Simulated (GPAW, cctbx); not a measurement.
# Reading charge transfer from structure factors

(MgS)1(CuBr)1, Pmm2 (no. 25), a = 4.0912 Å, b = 4.1120 Å, c = 5.7803 Å, α = 90.00°, β = 90.00°, γ = 90.00°.

| atom | mult. | x | y | z |
| --- | --- | --- | --- | --- |
| Br1 | 1 | 0 | 1/2 | 0.7711 |
| Cu1 | 1 | 1/2 | 1/2 | 0.4073 |
| S1 | 1 | 1/2 | 0 | 0.2733 |
| Mg1 | 1 | 0 | 0 | 0.0484 |

The cell is a (MgS)1(CuBr)1 superlattice along [001] of the zinc-blende type, started at the mean lattice constant and relaxed freely, with no substrate.

Absolute values of the static structure factors of the conventional cell from DFT (PBE, GPAW) against free spherical atoms, in electrons:

| hkl | d (Å) | free atoms | crystal |
| --- | --- | --- | --- |
| 001 | 5.780 | 10.41 | 10.47 |
| 010 | 4.112 | 34.21 | 34.14 |
| 100 | 4.091 | 1.72 | 1.49 |
| 011 | 3.351 | 39.69 | 39.90 |
| 101 | 3.339 | 64.39 | 64.62 |
| 110 | 2.900 | 7.37 | 7.72 |
| 002 | 2.890 | 35.94 | 36.14 |
| 111 | 2.592 | 34.96 | 34.88 |
| 012 | 2.365 | 33.06 | 33.15 |
| 102 | 2.361 | 28.38 | 28.17 |

**Question.** Which way does charge move, and which reflections show it best?

Project each element's phase sum on the total phase. |F| rises if density moves to atoms that scatter in phase and falls if it moves to atoms that scatter against it; the rule is for low angles, since changes of shape take over beyond. Where all elements are in phase the terms compete, and the compactness of the donor's and the acceptor's density matters too.

| hkl | Br in phase | Cu in phase | S in phase | Mg in phase | change (e) | (%) |
| --- | --- | --- | --- | --- | --- | --- |
| 001 | -0.1 | +0.8 | +0.1 | -1.0 | +0.06 | +0.6 |
| 010 | +1.0 | +1.0 | -1.0 | -1.0 | -0.07 | -0.2 |
| 100 | +1.0 | -1.0 | -1.0 | +1.0 | -0.22 | -13.0 |
| 011 | +0.7 | +0.1 | +0.7 | +0.8 | +0.20 | +0.5 |
| 101 | +0.9 | +0.9 | +0.9 | +0.3 | +0.23 | +0.4 |
| 110 | +1.0 | -1.0 | +1.0 | -1.0 | +0.35 | +4.8 |
| 002 | +0.8 | +0.5 | +0.8 | -1.0 | +0.20 | +0.6 |
| 111 | +1.0 | +0.8 | -1.0 | -0.1 | -0.08 | -0.2 |

Low-angle reflections that set elements apart and change by more than 0.05 e: 001, 010, 100, 011, 110, 002 and 111. The signs fit a gain of density on Br and S and a loss on Cu and Mg, apart from 010. The best witness is 100, -13.0 %, where S enters with -1.0. The real-space density agrees: Voronoi charges Br -0.14, Cu +0.13, S -0.36, Mg +0.37 e. The shortest bond, Cu–S, has Δρ = +0.10 e/Å³ at its midpoint, a covalent bond charge. Limits: no Hubbard U on Cu.

What the underlying runs cost (MgCuSBr), on shared hosts:

| program | run | level | atoms | k-mesh | cutoff | hardware | wall time |
| --- | --- | --- | --- | --- | --- | --- | --- |
| GPAW | relaxation | PBE | 4 | 6×6×4 | 570 eV | 4 MPI ranks of Intel Xeon Platinum 8488C (Sapphire Rapids) | 3.8 min |
| GPAW | SCF and density | PBE | 4 | 6×6×5 | 450 eV | 4 MPI ranks of Intel Xeon Platinum 8488C (Sapphire Rapids) | 14 s |
| cctbx | structure factors | – | – | – | – | 1 thread of Intel Xeon Platinum 8488C (Sapphire Rapids) | 0.23 s |

Each time is that of one step. Some steps read the files of earlier runs, which need not all be listed here.
